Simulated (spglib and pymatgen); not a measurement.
## NiI2 in R-3m

Space group R-3m, hexagonal axes (No. 166); a = 3.955 Å, b = 3.955 Å, c = 21.024 Å, α = 90.00°, β = 90.00°, γ = 120.00°

```json
[
 {"atom": "Ni", "site": "3a", "symmetry": "-3m", "x": "0.0000", "y": "0.0000", "z": "0.0000"},
 {"atom": "I", "site": "6c", "symmetry": "3m", "x": "0.0000", "y": "0.0000", "z": "0.2605"}
]
```

Question: Generate every atomic position in the conventional cell.

Answer: 9 atoms, in fractional coordinates:

```tsv
atom	x	y	z
Ni	0.0000	0.0000	0.0000
Ni	0.3333	0.6667	0.6667
Ni	0.6667	0.3333	0.3333
I	0.0000	0.0000	0.2605
I	0.0000	0.0000	0.7395
I	0.3333	0.6667	0.4062
I	0.3333	0.6667	0.9272
I	0.6667	0.3333	0.0728
I	0.6667	0.3333	0.5938
```

The structure is the DFT-relaxed one (GGA, GGA+U or r2SCAN) of Materials Project entry mp-27638. By spglib and pymatgen, symprec 0.01 Å.
